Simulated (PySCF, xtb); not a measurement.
BrGeH3Zn, SMILES [Br][Zn][GeH3].

Harmonic wavenumbers (cm⁻¹) from GFN2-xTB (xtb) at its own minimum, in rising order: 27, 27, 151, 279, 373, 373, 821, 889, 889, 1994, 2067, 2067.

Task: What does PBE-D3(BJ)/def2-SVP (PySCF) give at its own minimum? (Estimate from the structure and the level; the computed values follow.)

Result: 67, 67, 183, 347, 402, 402, 755, 854, 854, 2062, 2078, 2078. Paired by order, the mean absolute difference is 39 cm⁻¹ and the zero-point energies are 14.2 and 14.5 kcal/mol.
